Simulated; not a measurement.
Job for Si(H)2(Cl)(OH) (ClH3OSi), SMILES O[SiH2]Cl, r2SCAN-D4/def2-TZVP.

Input for the program:
```yaml
crystal:
  periodic: [false, false, false]
  atoms:
    - {symbol: Si, position_ang: [-0.10613186, -0.72594197, -0.17129579]}
    - {symbol: O, position_ang: [1.47756550, -0.74763649, -0.49993203]}
    - {symbol: Cl, position_ang: [-0.66789778, 1.12980523, 0.40332798]}
    - {symbol: H, position_ang: [-0.69455079, -1.06362194, -1.45186822]}
    - {symbol: H, position_ang: [-0.43212627, -1.62822044, 0.92570713]}
    - {symbol: H, position_ang: [2.14626138, -0.37056683, 0.06718266]}
basis:
  gaussian:
    orbitals: def2-TZVP
hamiltonian:
  xc: r2scan
  dispersion: d4
relax: {f_tol: 0.002, max_steps: 200}
```

Output:

```
WARN dft: RAYON_NUM_THREADS=1 ignored (pool sized by the plan → 1); use --threads N
Functional definition: r2SCAN
integrals: 0.04 GiB planned
791 factors; their error is unknown
mean field: 0.34 GiB planned
mean field evaluation 1: about -22492.5390 eV, gradient 5.7e1 eV
mean field evaluation 2: about -22474.8789 eV, gradient 1.1e2 eV
mean field evaluation 4: about -22497.7564 eV, gradient 3.9e0 eV
mean field evaluation 8: about -22497.7787 eV, gradient 2.0e-1 eV
mean field evaluation 16: about -22497.7788 eV, gradient 1.9e-5 eV
mean field -22497.77877013 eV, -826.7781202601 hartree, gradient 1.9e-5 eV, S^2 0.000000; 0 other end points of the search recorded, 0 dependent functions left out
the calculation of the forces begins
reference -22497.77877982 eV, -826.7781206163 hartree; 21, 21 occupied and 102, 102 virtual orbitals, 791 factors
relax step   1: F+E_penalty+E_count = -22497.80269986 eV  Δ(F+E_penalty+E_count) = +0.000e0 eV  max|allowed force component| = 6.213e-1 eV/Å  Δτ_max = 0.0000 Å  (27 SCF iters, accepted)
these checks for a lower state are left out or cut short: starts, cluster_reference, orbital_swaps, neighbouring_geometries, increment
integrals: 0.04 GiB planned
791 factors; their error is unknown
mean field: 0.33 GiB planned
mean field -22497.82545125 eV, -826.7798357597 hartree, gradient 1.0e-5 eV, S^2 0.000000; 0 other end points of the search recorded, 0 dependent functions left out
the calculation of the forces begins
reference -22497.82546101 eV, -826.7798361184 hartree; 21, 21 occupied and 102, 102 virtual orbitals, 791 factors
relax step   2: F+E_penalty+E_count = -22497.84934214 eV  Δ(F+E_penalty+E_count) = -4.664e-2 eV  max|allowed force component| = 2.229e-1 eV/Å  Δτ_max = 0.0507 Å  (31 SCF iters, accepted)
these checks for a lower state are left out or cut short: starts, cluster_reference, orbital_swaps, neighbouring_geometries, increment
integrals: 0.04 GiB planned
791 factors; their error is unknown
mean field: 0.34 GiB planned
mean field -22497.83028506 eV, -826.7800133987 hartree, gradient 9.8e-6 eV, S^2 0.000000; 0 other end points of the search recorded, 0 dependent functions left out
the calculation of the forces begins
reference -22497.83029482 eV, -826.7800137577 hartree; 21, 21 occupied and 102, 102 virtual orbitals, 791 factors
relax step   3: F+E_penalty+E_count = -22497.85419832 eV  Δ(F+E_penalty+E_count) = -4.856e-3 eV  max|allowed force component| = 1.552e-1 eV/Å  Δτ_max = 0.0204 Å  (31 SCF iters, accepted)
these checks for a lower state are left out or cut short: starts, cluster_reference, orbital_swaps, neighbouring_geometries, increment
integrals: 0.04 GiB planned
791 factors; their error is unknown
mean field: 0.34 GiB planned
mean field evaluation 32: about -22497.8466 eV, gradient 2.2e-2 eV
mean field -22497.83572708 eV, -826.7802133894 hartree, gradient 1.0e-5 eV, S^2 0.000000; 0 other end points of the search recorded, 0 dependent functions left out
the calculation of the forces begins
reference -22497.83573683 eV, -826.7802137476 hartree; 21, 21 occupied and 102, 102 virtual orbitals, 791 factors
relax step   4: F+E_penalty+E_count = -22497.85963292 eV  Δ(F+E_penalty+E_count) = -5.435e-3 eV  max|allowed force component| = 1.781e-1 eV/Å  Δτ_max = 0.0512 Å  (30 SCF iters, accepted)
these checks for a lower state are left out or cut short: starts, cluster_reference, orbital_swaps, neighbouring_geometries, increment
integrals: 0.04 GiB planned
791 factors; their error is unknown
mean field: 0.34 GiB planned
mean field -22497.83696133 eV, -826.7802587474 hartree, gradient 9.9e-6 eV, S^2 0.000000; 0 other end points of the search recorded, 0 dependent functions left out
the calculation of the forces begins
reference -22497.83697109 eV, -826.7802591059 hartree; 21, 21 occupied and 102, 102 virtual orbitals, 791 factors
relax step   5: F+E_penalty+E_count = -22497.86087053 eV  Δ(F+E_penalty+E_count) = -1.238e-3 eV  max|allowed force component| = 3.322e-2 eV/Å  Δτ_max = 0.0195 Å  (31 SCF iters, accepted)
these checks for a lower state are left out or cut short: starts, cluster_reference, orbital_swaps, neighbouring_geometries, increment
integrals: 0.04 GiB planned
791 factors; their error is unknown
mean field: 0.33 GiB planned
mean field -22497.83726701 eV, -826.7802699810 hartree, gradient 9.9e-6 eV, S^2 0.000000; 0 other end points of the search recorded, 0 dependent functions left out
the calculation of the forces begins
reference -22497.83727677 eV, -826.7802703396 hartree; 21, 21 occupied and 102, 102 virtual orbitals, 791 factors
relax step   6: F+E_penalty+E_count = -22497.86117344 eV  Δ(F+E_penalty+E_count) = -3.029e-4 eV  max|allowed force component| = 1.359e-2 eV/Å  Δτ_max = 0.0145 Å  (31 SCF iters, accepted)
these checks for a lower state are left out or cut short: starts, cluster_reference, orbital_swaps, neighbouring_geometries, increment
integrals: 0.04 GiB planned
791 factors; their error is unknown
mean field: 0.34 GiB planned
mean field -22497.83733838 eV, -826.7802726036 hartree, gradient 9.8e-6 eV, S^2 0.000000; 0 other end points of the search recorded, 0 dependent functions left out
the calculation of the forces begins
reference -22497.83734814 eV, -826.7802729623 hartree; 21, 21 occupied and 102, 102 virtual orbitals, 791 factors
relax step   7: F+E_penalty+E_count = -22497.86124115 eV  Δ(F+E_penalty+E_count) = -6.771e-5 eV  max|allowed force component| = 5.988e-3 eV/Å  Δτ_max = 0.0103 Å  (32 SCF iters, accepted)
these checks for a lower state are left out or cut short: starts, cluster_reference, orbital_swaps, neighbouring_geometries, increment
integrals: 0.04 GiB planned
791 factors; their error is unknown
mean field: 0.34 GiB planned
mean field evaluation 64: about -22497.8373 eV, gradient 1.0e-5 eV
mean field -22497.83734962 eV, -826.7802730166 hartree, gradient 9.9e-6 eV, S^2 0.000000; 0 other end points of the search recorded, 0 dependent functions left out
the calculation of the forces begins
reference -22497.83735938 eV, -826.7802733753 hartree; 21, 21 occupied and 102, 102 virtual orbitals, 791 factors
relax step   8: F+E_penalty+E_count = -22497.86125317 eV  Δ(F+E_penalty+E_count) = -1.202e-5 eV  max|allowed force component| = 1.165e-3 eV/Å  Δτ_max = 0.0025 Å  (32 SCF iters, accepted)
integrals: 0.04 GiB planned
791 factors; their error is unknown
mean field: 0.34 GiB planned
mean field -22497.83734962 eV, -826.7802730166 hartree, gradient 5.3e-5 eV, S^2 0.000000; 1 other end points of the search recorded, 0 dependent functions left out
the calculation of the forces begins
reference -22497.83735938 eV, -826.7802733753 hartree; 21, 21 occupied and 102, 102 virtual orbitals, 791 factors
Total energy: -22497.86126293 eV, -826.7811518146 hartree
Atom 0 at    -0.071617    -0.705913    -0.195390 Å, force    -0.000578    -0.000336     0.000859 eV/Å
Atom 1 at     1.523494    -0.692932    -0.551821 Å, force     0.000943     0.000644     0.000379 eV/Å
Atom 2 at    -0.725743     1.155525     0.391037 Å, force     0.000325    -0.000729    -0.000524 eV/Å
Atom 3 at    -0.763595    -1.078973    -1.440935 Å, force     0.000415     0.000505     0.000352 eV/Å
Atom 4 at    -0.384822    -1.620040     0.925759 Å, force     0.000060     0.000333    -0.000264 eV/Å
Atom 5 at     2.145402    -0.463850     0.144471 Å, force    -0.001165    -0.000417    -0.000802 eV/Å
Dipole moment:     0.193772    -0.159101     0.175585 e Å
```

Self-consistency was reached.

Cost: roughly 19 core-seconds.
